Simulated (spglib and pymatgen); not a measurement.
**Zr3(Sn2Sb)2 in C2**

```cif
data_Sb4Sn8Zr6
_chemical_formula_sum 'Zr6 Sn8 Sb4'
_space_group_name_H-M_alt 'C2'
_space_group_IT_number 5
_space_group_name_Hall 'C 2y'
_cell_length_a 5.56266
_cell_length_b 9.63282
_cell_length_c 7.65051
_cell_angle_alpha 90.000
_cell_angle_beta 90.291
_cell_angle_gamma 90.000
loop_
_atom_site_label
_atom_site_type_symbol
_atom_site_symmetry_multiplicity
_atom_site_Wyckoff_symbol
_atom_site_fract_x
_atom_site_fract_y
_atom_site_fract_z
_atom_site_occupancy
Zr1 Zr 4 c 0.24329 0.74773 0.16272 1
Zr2 Zr 2 b 0.50000 0.00504 0.50000 1
Sn1 Sn 2 b 0.50000 0.33564 0.50000 1
Sn2 Sn 4 c 0.24607 0.41411 0.17025 1
Sn3 Sn 2 b 0.50000 0.67351 0.50000 1
Sb1 Sb 4 c 0.24618 0.08106 0.16719 1
```

Question: Do the factor-group analysis of the Γ-point phonons.

Answer: Point group 2, 9 atoms in the primitive cell, 27 modes. Γ = 12A + 15B. Acoustic: A + 2B. IR active: 11A + 13B. Raman active: 11A + 13B. Silent: none. (Labels as in phonopy's character tables, standard setting.)

The structure is the DFT-relaxed one (GGA, GGA+U or r2SCAN) of Materials Project entry mp-1215570. Analysis: spglib and pymatgen, 0.01 Å.
